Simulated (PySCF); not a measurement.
C₃H₇BO₂, SMILES COB1OCC1. Geometry: B3LYP-D3(BJ)/def2-SVP. The structure was generated by enumeration, and PubChem lists no compound with its InChIKey, so it may never have been made. The values are those of a single conformer.

Computed equilibrium geometry at B3LYP-D3(BJ)/def2-SVP (PySCF confirms it by a frequency run) as Cartesian coordinates in Å (one conformer of several):
```xyz
13

C      2.3752     0.0125    -0.1380
O      1.2404     0.0925     0.6974
B     -0.0130     0.0241     0.2169
C     -0.7617    -0.1422    -1.1831
C     -1.9704    -0.0481    -0.2244
O     -1.1558     0.0965     0.9765
H      3.0012    -0.8402     0.1712
H      2.1007    -0.1170    -1.1986
H      2.9730     0.9329    -0.0380
H     -0.6562    -1.1025    -1.7087
H     -0.6766     0.6794    -1.9094
H     -2.6166     0.8340    -0.3601
H     -2.5961    -0.9528    -0.1588
```
Charge 0, spin multiplicity 1.
